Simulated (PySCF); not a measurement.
Gas-phase reaction: 3 C₂H₄ + 6 SiH₃ → 2 (CH₃)₃SiH + i-Si₄H₁₀

Method: PySCF energies plus ideal-gas RRHO corrections (1 bar). † marks an energy on the PBE0/def2-TZVP geometry and frequencies; other levels use their own. MP2 freezes the core. 6-31G* has spherical d functions here. Open shells (unrestricted): SiH₃ (multiplicity 2); the rest are closed-shell singlets. B3LYP is the form with VWN-RPA correlation. MP2 isn't extrapolated to the basis-set limit; its ΔH°(298 K) is -1417.2 kJ in def2-SVP and -1505.5 kJ in def2-TZVPP. The harmonic model lacks anharmonicity and excited electronic states, which grow with temperature; levels with a mode under 35 cm⁻¹ are left out. Internal rotation in (CH₃)₃SiH, i-Si₄H₁₀ is treated as a harmonic vibration of one conformer, which makes the entropy rough.

```tsv
level	ΔE electronic, kJ	ΔH°(298 K), kJ	ΔS°(298 K), J/K	ΔG°(800 K), kJ
B3LYP/def2-TZVP†	-1438	-1352	-887	-657
HF/6-31G*	-1233	-1144	-894	-441
HF/def2-TZVP†	-1189	-1102	-887	-407
M06-2X/def2-TZVP†	-1544	-1457	-887	-762
MP2/def2-SVP†	-1503	-1417	-887	-722
MP2/def2-TZVPP†	-1592	-1506	-887	-810
PBE/def2-SVP	-1530	-1444	-887	-749
PBE/def2-TZVP†	-1525	-1439	-887	-743
r2SCAN/def2-TZVP†	-1538	-1452	-887	-756
ωB97M-V/def2-TZVP†	-1611	-1525	-887	-829
```
ΔH° is lowest at ωB97M-V/def2-TZVP† and highest at HF/def2-TZVP†. No reference value is set beside these.
